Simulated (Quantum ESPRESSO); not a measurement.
Converging the k-point mesh: KBr (I4mm, 2 atoms in the cell)

```xyz
2
Lattice="0.0000 3.2835 3.2835 3.2835 0.0000 3.2835 3.2835 3.2835 0.0000" Properties=species:S:1:pos:R:3 pbc="T T T"
K      0.0000     0.0000     0.0500
Br     3.2835     3.2835     3.2835
```

Level of theory: PBE, SSSP 1.1.2 efficiency (PBE) pseudopotentials (plane waves; Quantum ESPRESSO 7.5).

Base settings: ecutwfc = 50 Ry; ecutrho = 400 Ry; occupations = smearing; smearing = fermi-dirac; degauss = 0.000734986 Ry; potentials = {K: K.pbe-spn-kjpaw_psl.1.0.0.UPF, Br: br_pbe_v1.4.uspp.F.UPF}; K_POINTS = automatic 3 3 3 0 0 0; conv_thr = 1e-10 Ry; mixing_beta = 0.7.

Only quantities that move along the ladder and can be compared are tabulated.

The count of work is k-points × plane waves × bands × iterations; it is no time. Core times come from one kind of shared machine, to one figure; runs under 30 s give none.

The starting cell has typed, rounded lattice constants, without a prior relaxation at this level. Its lattice was rescaled by up to half a per cent. One atom was moved a little off its site on purpose.

Steps (K_POINTS): automatic 2 2 2 0 0 0; automatic 3 3 3 0 0 0; automatic 4 4 4 0 0 0; automatic 5 5 5 0 0 0; automatic 6 6 6 0 0 0; automatic 7 7 7 0 0 0; automatic 8 8 8 0 0 0; automatic 9 9 9 0 0 0; automatic 11 11 11 0 0 0; automatic 14 14 14 0 0 0; automatic 17 17 17 0 0 0; automatic 19 19 19 0 0 0.

What is the coarsest K_POINTS that holds the free energy within 1 meV/atom of the last step, with all finer ones?

automatic 4 4 4 0 0 0, at 0.024 of the last step's count of work and about 0.1 of the last step's time; the step before is off by 2.8 meV/atom.

What is the coarsest K_POINTS that holds the pressure within 0.05 GPa of the last step, with all finer ones?

automatic 3 3 3 0 0 0, at 0.011 of the last step's count of work; the step before is off by 0.55 GPa.

| K_POINTS | free energy less the last step's (meV/atom) | pressure (GPa) | gap on the mesh (eV) | count of work / last | core time / last (rough) |
|---|---|---|---|---|---|
| automatic 2 2 2 0 0 0 | 54.06 | 1.46 | 4.440 | 0.0073 | – |
| automatic 3 3 3 0 0 0 | 2.80 | 0.94 | 4.474 | 0.011 | – |
| automatic 4 4 4 0 0 0 | 0.22 | 0.91 | 4.477 | 0.024 | 0.1 |
| automatic 5 5 5 0 0 0 | 0.00 | 0.91 | 4.477 | 0.033 | 0.1 |
| automatic 6 6 6 0 0 0 | -0.02 | 0.91 | 4.477 | 0.055 | 0.1 |
| automatic 7 7 7 0 0 0 | 0.00 | 0.91 | 4.477 | 0.082 | 0.2 |
| automatic 8 8 8 0 0 0 | 0.01 | 0.90 | 4.477 | 0.12 | 0.2 |
| automatic 9 9 9 0 0 0 | 0.00 | 0.90 | 4.477 | 0.14 | 0.2 |
| automatic 11 11 11 0 0 0 | 0.00 | 0.90 | 4.477 | 0.23 | 0.3 |
| automatic 14 14 14 0 0 0 | 0.00 | 0.90 | 4.477 | 0.45 | 0.5 |
| automatic 17 17 17 0 0 0 | 0.00 | 0.90 | 4.477 | 0.74 | 1.0 |
| automatic 19 19 19 0 0 0 | 0.00 | 0.90 | 4.477 | 1.0 | 1 |
